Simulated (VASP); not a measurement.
# Hg2Te with PBEsol + D3: from relaxation to properties, part 5 of 5

Aim: relax Hg2Te, then compute properties on the relaxed cell. The cell is invented: other elements were put on sites of a known structure type. It may not be a known or stable phase.

VASP 6.6.1; PBEsol with D3; plane waves and PAW (Hg, Te); invented cell.

Still holding for the runs below: The k-mesh is coarse for a metal.

So far. Step 12 (Volume scan with PBEsol + D3 (run 5)): The pressure falls from 0.10 to -1.07 GPa, so it vanishes between these two volumes.

The database entry behind the starting cell has ideal inner coordinates that were not refined, so it need not match the best structure at ambient conditions.

### 13. Volume scan with PBEsol + D3 (run 6) (continued)

From OUTCAR (step 13):

```text
 Edisp (eV)   -1.02751

  Total      -1.05772    -1.05772    -0.99137     0.00000    -0.00000     0.00000
  in kB     -21.28484   -21.28484   -19.94953     0.00000    -0.00000     0.00000
  external pressure =      -20.84 kB  Pullay stress =        0.00 kB

 POSITION                                       TOTAL-FORCE (eV/Angst)
 -----------------------------------------------------------------------------------
     -0.00000      2.46961      1.69220         0.000000     -0.000000     -0.055772
      2.13875      1.23481      3.33241        -0.000000      0.000000      0.055772
      0.00000      0.00000      0.00000        -0.000000      0.000000      0.000000
 -----------------------------------------------------------------------------------
    total drift:                                0.000000     -0.000000      0.000000

  FREE ENERGIE OF THE ION-ELECTRON SYSTEM (eV)
  ---------------------------------------------------
  free  energy   TOTEN  =        -5.7154026719 eV

  energy  without entropy=       -5.7142505591  energy(sigma->0) =       -5.71501863

[... 1 part as in an earlier step ...]

[... 2 further parts left out ...]
[key lines of the parts left out:]
E-fermi :   3.7716
```

The pressure falls from -1.07 to -2.08 GPa.

The run ends at a pressure of -2.08 GPa, with forces up to 0.056 eV/Å.

### 14. Volume scan with PBEsol + D3 (run 7)

A prediction first. A parabola through the 6 pressures of evenly scaled cells so far, P = 0.10 -62.9 t +189 t² GPa with t = ln(V/V₁) and V₁ the volume at scale 1, gives -2.92 GPa at t = +0.0583.

Input file INCAR:

```
SYSTEM = Hg2Te
PREC = Accurate
ENCUT = 400
EDIFF = 1E-06
NELM = 100
ISMEAR = 1
SIGMA = 0.2
LREAL = .FALSE.
ALGO = Normal
GGA = PS
IVDW = 11
NBANDS = 21
LORBIT = 11
LWAVE = .FALSE.
LCHARG = .FALSE.
ISIF = 2
```

Input file POSCAR:

```
Hg2Te
1.0
    4.3047387661      0.0000000000      0.0000000000
   -2.1523693831      3.7280131351      0.0000000000
    0.0000000000      0.0000000000      5.0566169457
Hg Te
2 1
Direct
    0.3333333300      0.6666666700      0.3367818581
    0.6666666700      0.3333333300      0.6632181419
    0.0000000000      0.0000000000      0.0000000000
```

Input file KPOINTS:

```
Automatic mesh
0
Gamma
6 6 5
0 0 0
```

Potentials, in the order of the species: Hg and Te (PBE family, release 64).

Launch:

```console
$ mpirun -np 1 vasp_std
```

The log of the run:

```text
[... set-up lines as in an earlier step ...]
 entering main loop
       N       E                     dE             d eps       ncg     rms          rms(c)
DAV:   1     0.170379063982E+03    0.17038E+03   -0.11913E+04  1134   0.103E+03
DAV:   2     0.888683453139E+00   -0.16949E+03   -0.16173E+03  1249   0.286E+02
DAV:   3    -0.500949299956E+01   -0.58982E+01   -0.58477E+01  1304   0.540E+01
DAV:   4    -0.504591169060E+01   -0.36419E-01   -0.36419E-01  1247   0.399E+00
[...]
DAV:  11    -0.468712683685E+01   -0.93360E-05   -0.41706E-05  1330   0.508E-02    0.309E-02
DAV:  12    -0.468712432202E+01    0.25148E-05   -0.84215E-06  1306   0.288E-02    0.160E-02
DAV:  13    -0.468712419350E+01    0.12852E-06   -0.12194E-06   860   0.651E-03
   1 F= -.56917081E+01 E0= -.56914711E+01  d E =-.711055E-03
```

It took 19 s on 1 MPI rank of Intel Xeon 6975P-C (Granite Rapids), shared host; peak memory 0.19 GiB.

From OUTCAR (step 14):

```text
 Edisp (eV)   -1.00458

  Total      -1.52149    -1.52149    -1.47406     0.00000    -0.00000     0.00000
  in kB     -30.03970   -30.03970   -29.10317     0.00000    -0.00000     0.00000
  external pressure =      -29.73 kB  Pullay stress =        0.00 kB

 POSITION                                       TOTAL-FORCE (eV/Angst)
 -----------------------------------------------------------------------------------
     -0.00000      2.48534      1.70298        -0.000000     -0.000000     -0.085071
      2.15237      1.24267      3.35364        -0.000000      0.000000      0.085071
      0.00000      0.00000      0.00000         0.000000      0.000000     -0.000000
 -----------------------------------------------------------------------------------
    total drift:                                0.000000     -0.000000      0.000000

  FREE ENERGIE OF THE ION-ELECTRON SYSTEM (eV)
  ---------------------------------------------------
  free  energy   TOTEN  =        -5.6917081364 eV

  energy  without entropy=       -5.6909970816  energy(sigma->0) =       -5.69147112

[... 1 part as in an earlier step ...]

[... 2 further parts left out ...]
[key lines of the parts left out:]
E-fermi :   3.5766
```

The pressure falls from -2.08 to -2.97 GPa. The parabola predicted -2.92 GPa, +0.05 GPa off.

### 15. The series together

Times are for 1 MPI rank of Intel Xeon 6975P-C (Granite Rapids), shared host. The series side by side:

```csv
no.,volume scale,energy above the lowest point (meV/atom),pressure (GPa),time,memory (GiB)
1,0.94,21.95,4.720,22 s,0.18
2,0.96,9.68,2.969,23 s,0.18
3,0.98,2.58,1.441,21 s,0.18
4,1,0,0.1040,23 s,0.18
5,1.02,1.37,-1.065,23 s,0.19
6,1.04,6.2,-2.084,23 s,0.19
7,1.06,14.05,-2.973,19 s,0.19
```

### 16. Fit for PBEsol + D3

This step: Birch-Murnaghan fit, PBEsol with D3; plane waves and PAW; invented cell (VASP 6.6.1).

This step runs nothing: it gathers the runs above.

This step gave:

```yaml
pressure_derivative_of_the_bulk_modulus: 5.724
r_m_s_error_of_the_fit: 1.65e-6 eV/atom
minimum_inside_the_sampled_range: yes
bulk_modulus: 61.06 GPa
equilibrium_volume_of_the_fit: 25.59 Å³/atom
```

The energy above the fitted minimum by volume:

```
volume (Å³/atom)  energy above the fitted minimum (eV/atom)
           23.99                                     0.0220
           24.50                                    0.00972
           25.01                                    0.00262
           25.52                                     3.6e-5
           26.03                                    0.00140
           26.54                                    0.00623
           27.05                                     0.0141
```

The fitted volume lies +0.26 % from the relaxed one. At a finite cutoff and mesh the minimum of the energy and the zero of the stress don't quite coincide, and the relaxation stops at a threshold. The atoms bear forces along the scan, since they were held; freeing them would lower the modulus.

### 17. Summary of results

| Quantity | Value |
| --- | --- |
| relaxed volume | 25.52 Å³/atom |
| relaxed conventional cell a, b, c | 4.222, 4.222, 4.959 Å; angles 90.0, 90.0, 120.0° |
| space group after relaxing, within 0.02 Å | P-3m1 (No. 164) |
| band gap | none, a metal |
| DOS at the Fermi level | 0.987 states/eV/cell |
| shallowest level of the frozen cores | Te3 4d, 36.6 eV deep |
| bulk modulus from the fit | 61.1 GPa |
| volume from the fit | 25.6 Å³/atom |

In words: With PBEsol + D3, Hg2Te relaxes to 25.52 Å³/atom in space group P-3m1 (held by the symmetry of the run), comes out as a metal and has a bulk modulus of 61.1 GPa at fixed shape and positions, an upper bound. Bands along the symmetry lines (PBEsol + D3): Of the bands kept, 3 cross the Fermi level on this path. Spin-orbit coupling is left out, and with elements this heavy it would split and shift bands near the Fermi level. The k-sampling is coarse for a metal, so the Fermi level, pressures and the shape of the cell carry errors. No search among competing phases was made. All values are for a static lattice at zero temperature.

[Lines on the potential files, build, host, timing and source positions are cut from VASP's logs without a mark.]

[Logs are printed without paths, hosts, clocks, repeated set-up lines and the standing remarks that a program may print on its own settings, such as how far it seeks lower states.]

[Hosts, paths, dates, database ids (printed as entryN), source tags and the programs' standing remarks are cut or masked in the printed files.]

[A measured line is paired with the nearest computed mode of its activity, which favours agreement.]

[In band tables of VASP the shares of atoms and orbitals are scaled to a sum of 1 inside the atoms' spheres.]
